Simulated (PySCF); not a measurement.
Gas-phase reaction: 2 c-Si₃H₆ + 5 SiCl₃ = 4 H₃SiSiCl₃ + 3 SiCl

Energies from PySCF (xtb for GFN2), thermal terms from the rigid-rotor harmonic-oscillator model, ideal gas at 1 bar. † marks an energy on the PBE0/def2-TZVP geometry and frequencies; other levels use their own. CCSD(T) freezes the core. Open shells (unrestricted): SiCl₃ (multiplicity 2), SiCl (multiplicity 2); the rest are closed-shell singlets. GFN2 has no spin-polarisation term. Spin-orbit splitting is ignored; it lowers the true energy and changes the entropy of SiCl. c-Si₃H₆, H₃SiSiCl₃: computed as isolated molecules; such fragments, hydroxides, amides, oligomers or adducts are transient or little studied in the gas. CCSD(T) isn't extrapolated to the basis-set limit.

```csv
level,"ΔH°(298 K), kJ"
CCSD(T)/def2-SVP†,-291
GFN2-xTB,-535
HF/def2-TZVP†,?
PBE/def2-SVP,?
PBE0/def2-SVP†,?
r2SCAN/def2-TZVP†,-128
LDA/def2-TZVP†,-140
ωB97X-V/def2-TZVP†,?
```

### Question
Fill in the missing entries.

### Answer

- HF/def2-TZVP†, ΔH°(298 K), kJ: -264
- PBE/def2-SVP, ΔH°(298 K), kJ: -165
- PBE0/def2-SVP†, ΔH°(298 K), kJ: -186
- ωB97X-V/def2-TZVP†, ΔH°(298 K), kJ: -251
